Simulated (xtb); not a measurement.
xtb input (GFN-FF):

```bash
xtb mol.xyz --gfnff --opt tight --chrg 0 --uhf 0
```
mol.xyz:
```
2

Sc    -0.00000000    -0.00000000    -1.86939877
I      0.00000000     0.00000000     0.74070517
```

End of the output:

```
         :::::::::::::::::::::::::::::::::::::::::::::::::::::
         ::                     SUMMARY                     ::
         :::::::::::::::::::::::::::::::::::::::::::::::::::::
         :: total energy              -0.203109144701 Eh    ::
         :: gradient norm              0.000000301329 Eh/a0 ::
         ::.................................................::
         :: bond energy               -0.164617362284 Eh    ::
         :: angle energy               0.000000000000 Eh    ::
         :: torsion energy             0.000000000000 Eh    ::
         :: repulsion energy           0.000864018033 Eh    ::
         :: electrostat energy        -0.038599640112 Eh    ::
         :: dispersion energy         -0.000756160338 Eh    ::
         :: HB energy                  0.000000000000 Eh    ::
         :: XB energy                  0.000000000000 Eh    ::
         :: bonded atm energy          0.000000000000 Eh    ::
         :: external energy            0.000000000000 Eh    ::
         :: add. restraining           0.000000000000 Eh    ::
         :: total charge               0.000000000000 e     ::
         :::::::::::::::::::::::::::::::::::::::::::::::::::::

           -------------------------------------------------
          |                Property Printout                |
           -------------------------------------------------

molecular dipole:
                 x           y           z       tot (Debye)
 q only:        0.000       0.000      -1.181       3.003
           -------------------------------------------------
          |                Geometry Summary                 |
           -------------------------------------------------

      molecular mass/u    :      171.8603802
   center of mass at/Å    :        0.0000000       0.0000000       0.0010053
  moments of inertia/u·Å² :        0.0000000E+00   0.1866616E+03   0.1866616E+03
rotational constants/cm⁻¹ :             Infinity   0.9031121E-01   0.9031121E-01

 * 1 selected distances

     #   Z          #   Z                                           value/Å
     0   0      0   0                                     0.0000000 (max)

 * 0 distinct bonds (by element types)

   Z      Z             #   av. dist./Å        max./Å        min./Å

optimized geometry written to: xtbopt.xyz

           -------------------------------------------------
          | TOTAL ENERGY               -0.203109144701 Eh   |
          | GRADIENT NORM               0.000000301329 Eh/α |
           -------------------------------------------------
########################################################################
[WARNING] Runtime exception occurred
-1- gfnff_setup: Could not read topology file.
########################################################################

------------------------------------------------------------------------
------------------------------------------------------------------------
 total:
 SCF:
 ANC optimizer:
```
